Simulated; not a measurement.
Input:

Input for the program:
```yaml
crystal:
  periodic: [false, false, false]
  atoms:
    - {symbol: C, position_ang: [-0.47405395, 1.39894466, -0.52796361]}
    - {symbol: C, position_ang: [-0.38599760, -0.11682684, -0.36366009]}
    - {symbol: C, position_ang: [-1.69857906, -0.70324892, 0.15235700]}
    - {symbol: C, position_ang: [0.77242340, -0.49729897, 0.55823938]}
    - {symbol: N, position_ang: [2.04993320, -0.10331456, 0.03528619]}
    - {symbol: H, position_ang: [0.47302132, 1.80536197, -0.88334974]}
    - {symbol: H, position_ang: [-0.71205540, 1.87670751, 0.42747603]}
    - {symbol: H, position_ang: [-1.25512898, 1.67197360, -1.24004050]}
    - {symbol: H, position_ang: [-0.16764896, -0.55589574, -1.34301878]}
    - {symbol: H, position_ang: [-1.64837683, -1.79156365, 0.23414033]}
    - {symbol: H, position_ang: [-2.52648541, -0.45563346, -0.51416390]}
    - {symbol: H, position_ang: [-1.94133398, -0.30465751, 1.14173879]}
    - {symbol: H, position_ang: [0.77057344, -1.58650621, 0.73666695]}
    - {symbol: H, position_ang: [0.61509119, -0.05136855, 1.55677763]}
    - {symbol: H, position_ang: [2.76005442, -0.37463558, 0.72293372]}
basis:
  gaussian:
    orbitals: def2-TZVPD
hamiltonian:
  xc: {name: r2SCANh}
magnetization: {spin_polarized: true, initial_magnetization: 1}
output: {forces: true}
```

What final total energy does it print?

-213.07658 Eh (r2SCANh/def2-TZVPD). The basis has 275 functions.

It need not be the lowest isomer of its formula.
